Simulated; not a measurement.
# LuCuSeS: complex band structure

Aim: relax a made-up compound, LuCuSeS, and see how good a tunnel barrier it would be. It is built by putting Lu for Al in the AlCuSeS structure of space group I2_12_12_1, with the volume rescaled by atomic radii. The parent structure comes from the Materials Project.

Program: an electronic-structure code. Level of theory: PBEsol DFT, plane waves, PAW files, in the first sound run; inputs show where later runs differ. Results are calculated unless marked as measured.

Most raw output is cut from this account.

The structure was built from a prototype and need not be the compound's stable phase.

## Step 1: The structure

Symmetry: I2_12_12_1, No. 24, orthorhombic system. The conventional cell has a = 5.954 Å, b = 5.970 Å, c = 11.823 Å, α = 90.00°, β = 90.00°, γ = 90.00°. Nearest to Lu lie 2 S at 2.50 Å and 2 Se at 2.62 Å. Nearest to Cu lie 2 S at 2.53 Å and 2 Se at 2.66 Å. Nearest to Se lie 2 Lu at 2.62 Å and 2 Cu at 2.66 Å. Nearest to S lie 2 Lu at 2.50 Å and 2 Cu at 2.53 Å. It derives from AlCuSeS. Lu for Al in the AlCuSeS structure of space group I2_12_12_1. Farther neighbours and most contacts between anions are not listed.

Structure file:

```cif
data_structure
_symmetry_space_group_name_H-M 'P 1'
_symmetry_Int_Tables_number 1
_cell_length_a 7.2610
_cell_length_b 7.2610
_cell_length_c 7.2610
_cell_angle_alpha 131.588
_cell_angle_beta 131.452
_cell_angle_gamma 70.988
_cell_volume 210.15
loop_
_atom_site_label
_atom_site_type_symbol
_atom_site_fract_x
_atom_site_fract_y
_atom_site_fract_z
_atom_site_occupancy
Lu1 Lu 0.38092 0.13092 0.25000 1
Lu2 Lu 0.11908 0.36908 0.75000 1
Cu3 Cu 0.88720 0.63720 0.25000 1
Cu4 Cu 0.61280 0.86280 0.75000 1
Se5 Se 0.99902 0.75000 0.74902 1
Se6 Se 0.50098 0.25000 0.75098 1
S7 S 0.75000 0.01019 0.26019 1
S8 S 0.25000 0.48981 0.23981 1
```

## Step 2: Cell and atoms at rest

The substituted atoms don't fit the parent's cell, so cell and atoms relax together. A small smearing keeps the run stable in case the gap closes on the way.

input.yaml reads:

```yaml
crystal:
  lattice:
    - [-2.9771516761, 2.9850108524, 5.9117484965]
    - [2.9771516761, -2.9850108524, 5.9117484965]
    - [2.9771516761, 2.9850108524, -5.9117484965]
  atoms:
    - { symbol: Lu, position: [0.38092, 0.13092, 0.25] }
    - { symbol: Lu, position: [0.11908, 0.36908, 0.75] }
    - { symbol: Cu, position: [0.887198, 0.637198, 0.25] }
    - { symbol: Cu, position: [0.612802, 0.862802, 0.75] }
    - { symbol: Se, position: [0.9990245, 0.75, 0.7490245] }
    - { symbol: Se, position: [0.5009755, 0.25, 0.7509755] }
    - { symbol: S, position: [0.75, 0.0101925, 0.2601925] }
    - { symbol: S, position: [0.25, 0.4898075, 0.2398075] }
kpoints:
  mp_grid: { grid: [6, 6, 6] }
scf:
  occupations: { method: gaussian, width: 0.03 }
hamiltonian:
  xc: pbesol
output:
  forces: true
  stress: true
relax:
  f_tol: 0.02
  max_steps: 60
  cell: {}
```

On the command line:

```console
dft run input.yaml --threads 2 --pin off --max-ram 4096MiB --backend cpu --events-out ev --progress --plain --runs-dir out
```

Run time: 4.1 min. Hardware: 2 threads of Intel Xeon Platinum 8488C (Sapphire Rapids), shared host; peak memory 1 GiB.

The steps of the relaxation:

| step | energy less that of the first step (eV) | largest force component (eV/Å) | pressure (GPa) | volume (Å³) |
| --- | --- | --- | --- | --- |
| 1 | 0.0000 | 1.4969 | -3.21 | 210.15 |
| 2 | -0.8410 | 0.6578 | -3.06 | 197.65 |
| 3 | -0.9421 | 0.3713 | 3.66 | 176.36 |
| 4 | -1.0715 | 0.1170 | -0.05 | 185.52 |
| 5 | -1.0790 | 0.0708 | -0.11 | 185.55 |
| 6 | -1.0814 | 0.0206 | 0.00 | 185.12 |
| 7 | -1.0817 | 0.0044 | 0.00 | 185.06 |
| 8* | -1.0765 | 0.0048 | 0.00 | 185.06 |

Relaxation steps marked * repeat the geometry before them on a plane-wave basis chosen anew for their cell, so energy and pressure can jump there.

The run keeps the 4 symmetry operations that it works with, so distortions that break them were not tested.

| conventional cell, symmetrised | before | after | change |
| --- | --- | --- | --- |
| a (Å) | 5.954 | 5.415 | -9.1 % |
| b (Å) | 5.970 | 5.789 | -3.0 % |
| c (Å) | 11.823 | 11.807 | -0.1 % |
| volume (Å³/atom) | 26.27 | 23.13 | -11.9 % |

The atoms that moved most (Å, as changes of fractional coordinates times the final cell):

| atom | dx | dy | dz | length |
| --- | --- | --- | --- | --- |
| S7 | -0.247 | 0.000 | 0.000 | 0.247 |
| S8 | 0.247 | 0.000 | 0.000 | 0.247 |
| Se6 | 0.000 | 0.207 | 0.000 | 0.207 |
| Se5 | 0.000 | -0.207 | 0.000 | 0.207 |
| Lu1 | 0.000 | 0.000 | 0.012 | 0.012 |
| Lu2 | 0.000 | 0.000 | -0.012 | 0.012 |
| Cu4 | 0.000 | 0.000 | -0.007 | 0.007 |
| Cu3 | 0.000 | 0.000 | 0.007 | 0.007 |

Numbers from this step:

```
free energy  : -55027.1588 eV
Fermi energy : 9.666 eV
pressure     : -0.002667 GPa
```

The largest force component on a free atom ends at 0.0048 eV/Å.

## Step 3: The bulk crystal and its band edges

The energy window and the wavevectors of the next steps follow from the band edges, so these are searched first, off the mesh as well.

input.yaml reads:

```yaml
crystal:
  lattice:
    - [-2.7073228518, 2.8945711281, 5.9036404123]
    - [2.7073228518, -2.8945711281, 5.9036404123]
    - [2.7073228518, 2.8945711281, -5.9036404123]
  atoms:
    - { symbol: Lu, position: [0.3819030075, 0.1319030075, 0.25] }
    - { symbol: Lu, position: [0.1180969925, 0.3680969925, 0.75] }
    - { symbol: Cu, position: [0.8877768568, 0.6377768568, 0.25] }
    - { symbol: Cu, position: [0.6122231432, 0.8622231432, 0.75] }
    - { symbol: Se, position: [0.9632007833, 0.75, 0.7132007833] }
    - { symbol: Se, position: [0.5367992167, 0.25, 0.7867992167] }
    - { symbol: S, position: [0.75, -0.0354930737, 0.2145069263] }
    - { symbol: S, position: [0.25, 0.5354930737, 0.2854930737] }
kpoints:
  mp_grid: { grid: [6, 6, 6] }
  band_path: { path: [VBM, CBM], npoints: 30 }
scf:
  occupations: { method: fixed }
hamiltonian:
  xc: pbesol
output:
  eigenvalues: true
  write_potential: true
  write_density: true
  volumetric_format: npy
```

The job ended after 1.8 min (2 threads; peak memory 0.85 GiB).

Numbers from this step:

```
free energy         : -55027.1589 eV
Fermi energy        : 9.018 eV
gap on the k-mesh   : 1.295 eV
gap on path         : 1.294 eV, by band count; negative where bands overlap
direct gap on path  : 1.469 eV
edge places on path : 0, 0.6690 1/A along the path
```

The electronic bands at the labelled points (eV, zero at the Fermi level (highest filled level under fixed occupations); v1 is the highest filled band, c1 the lowest empty one):

| point | v4 | v3 | v2 | v1 | c1 | c2 | c3 | c4 |
| --- | --- | --- | --- | --- | --- | --- | --- | --- |
| VBM | -0.55 | -0.37 | -0.11 | 0.00 | 2.52 | 2.71 | 2.97 | 3.10 |
| halfway | -0.89 | -0.37 | -0.18 | -0.03 | 1.86 | 2.48 | 2.62 | 3.14 |
| CBM | -1.14 | -0.26 | -0.24 | -0.17 | 1.30 | 1.85 | 2.51 | 2.57 |

The searched edges give 1.29 eV, as on the mesh.

## Step 4: Decaying states in the gap

This step: PBEsol DFT, plane waves, PAW files; complex bands by layer matching along the plane's normal.

The same crystal is laid in a cell whose first two vectors span the (001) plane (indices of the standard conventional cell, whose axes can be ordered otherwise than in the bulk input). At fixed energy and wavevector in the plane the solver finds all kz, real and complex. A few wavevectors are listed, (0, 0) and (0.3854, 0.4583) in units of the plane's reciprocal vectors; the slowest state needn't be among them.

input.yaml reads:

```yaml
crystal:
  lattice:
    - [5.414645704, 0.0, 0.0]
    - [0.0, 5.789142256, 0.0]
    - [2.707322852, 2.894571128, 5.903640412]
  atoms:
    - { symbol: Lu, position: [0.8680969925, 0.1180969925, 0.263806015] }
    - { symbol: Lu, position: [0.6319030075, 0.3819030075, 0.736193985] }
    - { symbol: Cu, position: [0.3622231432, 0.6122231432, 0.2755537136] }
    - { symbol: Cu, position: [0.1377768568, 0.8877768568, 0.7244462864] }
    - { symbol: Se, position: [0.75, 0.9632007833, 0.0] }
    - { symbol: Se, position: [0.25, 0.5367992167, 0.0] }
    - { symbol: S, position: [0.4645069263, 0.25, 0.5] }
    - { symbol: S, position: [0.0354930737, 0.75, 0.5] }
kpoints:
  mp_grid: { grid: [6, 6, 6] }
scf:
  occupations: { method: fixed }
hamiltonian:
  xc: pbesol
output:
  eigenvalues: true
  transmission:
    leads: [[0, 0]]
    kpoints: [[0.0, 0.0], [0.3854, 0.4583]]
    e_range: [-1.0, 2.29]
    de: 0.08
```

Run time: 91 s. Hardware: 2 threads; peak memory 1.2 GiB; 2.5 min of CPU time.

Numbers from this step:

| Quantity | Value |
| --- | --- |
| level to which the leads are filled | 0.6475 eV from the Fermi level |
| decay constant at the filling level, zone centre | 0.2027 Å⁻¹ |
| decay constant at the filling level, slowest listed point | 0.2027 Å⁻¹ |

K parallel (0, 0); values up to 1.5 1/Å, a degenerate pair printed once or twice; energies at which all values exceed this have no row. Table of Im kz of the slowest decaying states by energy, zero at the highest filled level on the SCF mesh:

| energy (eV) | decay 1 (Å⁻¹) | decay 2 (Å⁻¹) | decay 3 (Å⁻¹) | decay 4 (Å⁻¹) |
| --- | --- | --- | --- | --- |
| -1.00 | 0.479 | 0.529 | 0.562 | 0.690 |
| -0.84 | 0.129 | 0.200 | 0.481 | 0.547 |
| -0.76 | 0.0620 | 0.183 | 0.252 | 0.472 |
| -0.60 | 0.233 | 0.366 | 0.463 | 0.465 |
| -0.44 | 0.306 | 0.427 | 0.458 | 0.713 |
| -0.36 | 0.312 | 0.416 | 0.456 | 0.716 |
| -0.20 | 0.284 | 0.335 | 0.404 | 0.450 |
| -0.12 | 0.0940 | 0.134 | 0.348 | 0.400 |
| -0.04 | 0.138 | 0.281 | 0.357 | 0.397 |
| 0.04 | 0.164 | 0.347 | 0.363 | 0.395 |
| 0.20 | 0.192 | 0.370 | 0.390 | 0.426 |
| 0.28 | 0.199 | 0.372 | 0.388 | 0.427 |
| 0.44 | 0.206 | 0.372 | 0.382 | 0.417 |
| 0.60 | 0.206 | 0.369 | 0.376 | 0.406 |
| 0.68 | 0.203 | 0.366 | 0.372 | 0.401 |
| 0.84 | 0.192 | 0.358 | 0.364 | 0.389 |
| 1.00 | 0.173 | 0.347 | 0.355 | 0.387 |
| 1.08 | 0.158 | 0.340 | 0.349 | 0.365 |
| 1.24 | 0.0944 | 0.296 | 0.323 | 0.335 |
| 1.40 | 0.215 | 0.301 | 0.322 | 0.324 |
| 1.48 | 0.185 | 0.288 | 0.312 | 0.317 |
| 1.64 | 0.133 | 0.257 | 0.291 | 0.301 |
| 1.72 | 0.104 | 0.237 | 0.279 | 0.293 |
| 1.88 | 0.185 | 0.246 | 0.252 | 0.256 |
| 2.04 | 0.0273 | 0.0823 | 0.174 | 0.221 |
| 2.12 | 0.121 | 0.203 | 0.227 | 0.276 |
| 2.28 | 0.158 | 0.214 | 0.257 | 0.720 |

K parallel (0, 0). The Re kz of states that move upwards by energy, zero at the highest filled level on the SCF mesh:

| energy (eV) | channel 1 (Å⁻¹) | channel 2 (Å⁻¹) | channel 3 (Å⁻¹) | channel 4 (Å⁻¹) |
| --- | --- | --- | --- | --- |
| -1.00 | 0.282 | 0.341 | 0.422 | - |
| -0.76 | - | - | - | - |
| -0.52 | -0.351 | - | - | - |
| -0.28 | -0.153 | -0.0489 | - | - |
| -0.04 | - | - | - | - |
| 0.20 | - | - | - | - |
| 0.44 | - | - | - | - |
| 0.60 | - | - | - | - |
| 0.84 | - | - | - | - |
| 1.08 | - | - | - | - |
| 1.32 | 0.0703 | - | - | - |
| 1.56 | 0.283 | - | - | - |
| 1.80 | 0.432 | - | - | - |
| 2.04 | 0.128 | - | - | - |
| 2.28 | -0.406 | -0.397 | -0.300 | 0.199 |

K parallel (0.3854, 0.4583); values up to 1.5 1/Å, a degenerate pair printed once or twice; energies at which all values exceed this have no row. Im kz of the slowest decaying states against energy, zero at the highest filled level on the SCF mesh:

| energy (eV) | decay 1 (Å⁻¹) | decay 2 (Å⁻¹) | decay 3 (Å⁻¹) | decay 4 (Å⁻¹) |
| --- | --- | --- | --- | --- |
| -1.00 | 0.187 | 0.243 | 0.245 | 0.576 |
| -0.84 | 0.126 | 0.139 | 0.189 | 0.450 |
| -0.68 | 0.0642 | 0.146 | 0.504 | 0.608 |
| -0.52 | 0.123 | 0.125 | 0.565 | 0.565 |
| -0.36 | 0.0578 | 0.117 | 0.248 | 0.552 |
| -0.20 | 0.0781 | 0.159 | 0.250 | 0.269 |
| -0.04 | 0.0535 | 0.214 | 0.249 | 0.546 |
| 0.12 | 0.307 | 0.319 | 0.532 | 0.564 |
| 0.28 | 0.357 | 0.429 | 0.478 | 0.587 |
| 0.44 | 0.386 | 0.462 | 0.463 | 0.598 |
| 0.60 | 0.404 | 0.454 | 0.475 | 0.599 |
| 0.84 | 0.417 | 0.440 | 0.481 | 0.560 |
| 1.00 | 0.419 | 0.429 | 0.461 | 0.499 |
| 1.16 | 0.415 | 0.416 | 0.451 | 0.501 |
| 1.32 | 0.399 | 0.410 | 0.442 | 0.496 |
| 1.48 | 0.381 | 0.400 | 0.433 | 0.487 |
| 1.64 | 0.359 | 0.386 | 0.423 | 0.473 |
| 1.80 | 0.333 | 0.367 | 0.412 | 0.450 |
| 1.96 | 0.302 | 0.344 | 0.399 | 0.425 |
| 2.12 | 0.261 | 0.314 | 0.389 | 0.397 |
| 2.28 | 0.202 | 0.273 | 0.364 | 0.373 |

At the listed wavevectors the last open channel is at -0.12 eV and the next at +1.32 eV on the grid. At +0.68 eV, the grid energy nearest the filling level (the middle of the gap on the SCF mesh), the slowest state at the listed wavevectors decays with κ = 0.203 Å⁻¹, its amplitude falling by e over 4.9 Å. Through 1 nm of this crystal that state's transmission falls by exp(−2 × 0.203 Å⁻¹ × 10 Å) = 0.017.

## Step 5: A repeat with changed settings

This step: PBEsol DFT, plane waves, PAW files; complex bands by layer matching along the plane's normal; changed: output.transmission.e_range = [1, -1], scf.max_iter = 80.

This run repeats an earlier one, its twin (the complex run, plane (001)), with two settings changed (output.transmission.e_range, scf.max_iter; files written aside). The setting was drawn as a possible misstep, on purpose.

Edit input.yaml of step 4 so:

```diff
@@ -18,2 +18,3 @@
   occupations: { method: fixed }
+  max_iter: 80
 hamiltonian:
@@ -25,3 +26,3 @@
     kpoints: [[0.0, 0.0], [0.3854, 0.4583]]
-    e_range: [-1.0, 2.29]
+    e_range: [1, -1]
     de: 0.08
```

Run time: 0.17 s. Hardware: 2 threads; peak memory 0.12 GiB.

The run ended with an error.

The program's message: “Error: invalid value for `output.transmission.e_range`: [1, -1] eV must be finite with min < max”

The change that led to it: output.transmission.e_range = [1, -1].

## Step 6: A repeat with changed settings

This step: PBEsol DFT, plane waves, PAW files; complex bands by layer matching along the plane's normal; changed: output.transmission.leads = [[0, 4], [1, 7]], scf.max_iter = 50.

This run repeats an earlier one, its twin (the complex run, plane (001)), with two settings changed (output.transmission.leads, scf.max_iter; files written aside). The setting was drawn as a possible misstep, on purpose. Where the input is shown as a difference, that is against the step before, not the twin.

Edit input.yaml of step 5 so:

```diff
@@ -18,3 +18,3 @@
   occupations: { method: fixed }
-  max_iter: 80
+  max_iter: 50
 hamiltonian:
@@ -24,5 +24,5 @@
   transmission:
-    leads: [[0, 0]]
+    leads: [[0, 4], [1, 7]]
     kpoints: [[0.0, 0.0], [0.3854, 0.4583]]
-    e_range: [1, -1]
+    e_range: [-1.0, 2.29]
     de: 0.08
```

Wall time 0.17 s (2 threads); peak memory 0.13 GiB.

The run ended with an error.

The program's message: “Error: inconsistent input (output.transmission.leads, crystal): the sites of the lead [4, 0] differ in their species, or no multiple of their step up to half the cell repeats the moments and Hubbard p …”

The change that led to it: output.transmission.leads = [[0, 4], [1, 7]].

## Step 7: Results

```yaml
band_gap: 1.29 eV
least_decay_constant_at_mid_gap_normal_to_001: 0.203 Å⁻¹
```

**Reading.** With PBEsol, the slowest decay at the wavevectors tried is κ = 0.203 Å⁻¹, normal to (001). Through such a film the transmission near mid-gap falls as exp(−2κd), a factor of ten every 5.7 Å. A free electron under a barrier of half the gap would need a mass of 0.24 mₑ to decay at this rate. The compound is made up by substitution; its stability against other phases and against distortions of the cell's symmetry was not tested. A semilocal functional narrows gaps, so real decay constants are likely larger.

[Logs are printed without paths, hosts, clocks, repeated set-up lines and the standing remarks that a program may print on its own settings, such as how far it seeks lower states.]

[Hosts, paths, dates, database ids (printed as entryN), source tags and the programs' standing remarks are cut or masked in the printed files.]

[New means built here by substitution; the compound itself may be known and measured.]
